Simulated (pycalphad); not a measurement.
Source of the numbers: pycalphad with the COST 507 light-alloy database (1999); pressure 1 atm. These are 1990s assessments: newer ones move some temperatures and phases. Kinetics are ignored, which matters at the lower temperatures.

Molar enthalpy of Al-86.16Zr (wt.%) in equilibrium (SER reference):

| T (°C) | H (kJ/mol) | phases |
|---|---|---|
| 2077 | 57.27 | liquid |
| 1977 | 53.42 | liquid |
| 1877 | 49.57 | liquid |
| 1777 | 45.74 | liquid |
| 1677 | 41.95 | liquid |
| 1577 | 38.21 | liquid |
| 1477 | 34.52 | liquid |
| 1377 | 14.98 | AL3ZR5 + liquid |
| 1277 | 6.02 | AL3ZR5 + bcc |
| 1177 | 1.20 | ALZR2 + AL3ZR5 |
| 1077 | -2.28 | ALZR2 + AL3ZR5 |
| 977 | -5.70 | ALZR2 + AL3ZR5 |
| 877 | -9.20 | ALZR2 + AL2ZR3 |
| 777 | -12.52 | ALZR2 + AL2ZR3 |
| 677 | -15.80 | ALZR2 + AL2ZR3 |
| 577 | -19.03 | ALZR2 + AL2ZR3 |
| 477 | -22.13 | ALZR2 + AL2ZR3 |
| 377 | -25.12 | ALZR2 + AL2ZR3 |
| 277 | -28.00 | ALZR2 + AL2ZR3 |

Cooling from 1477 °C to 1277 °C, across the freezing range, releases 28.5 kJ/mol, or 415 J/g. The slope is 37 J/(mol K) in the liquid and 48 J/(mol K) just below the solidus, where it includes any heat of precipitation. Liquidus 1436 °C, solidus 1376 °C. Changes were sought between steps of 100 K, so a narrower field can be missed.

Database names, with the compositions (at.%) that they take in these runs: AL3ZR5: Zr 62 Al 38; ALZR2: Zr 67 Al 33; AL2ZR3: Zr 60 Al 40.
